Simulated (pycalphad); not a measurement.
Source of the numbers: pycalphad with the COST 507 light-alloy database (1999); pressure 1 atm. No gas phase is included, though pure Al would boil below 3050 K. The database dates from 1999; later assessments differ in places, in temperatures and in the compounds included. Diffusion is slow at the low end, where real alloys seldom reach equilibrium.

**Question.** How does the equilibrium phase assembly of W-10.4Al (at.%) change on cooling from 3050 K to 500 K?

**Answer.** 
| T (K) | phases above | phases below |
|---|---|---|
| 1925.6 | bcc + liquid | AL2W + bcc |
| 1871.9 | AL2W + bcc | bcc |
| 1213.3 | bcc | AL4W + bcc |
Changes were sought between steps of 50 K, so a narrower field can be missed. At the top of the range, 3050 K, the alloy is not yet fully liquid: it holds bcc + liquid.

Database names, with the compositions (at.%) that they take in these runs: AL2W: Al 67 W 33; AL4W: Al 80 W 20.
